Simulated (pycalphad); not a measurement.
CALPHAD calculation (pycalphad, COST 507 light-alloy database (1999)), 1 atm. The data set is of 1999 and partly superseded. Not assessed as a whole: an extrapolation from subsystems, which can miss ternary compounds.

Al-7.148Cu-10.75Fe (wt.%): equilibrium cooling sequence

```tsv
T (°C)	phases above	phases below
940.1	liquid	AL13FE4 + liquid
629.9	AL13FE4 + liquid	AL13FE4 + fcc + liquid
547.5	AL13FE4 + fcc + liquid	AL13FE4 + ALCU_THETA + fcc
```

Changes were sought between steps of 40 K, so a narrower field can be missed.

Database names, with the compositions (at.%) that they take in these runs: AL13FE4: Al 76 Fe 24; ALCU_THETA: Al 67 Cu 32.
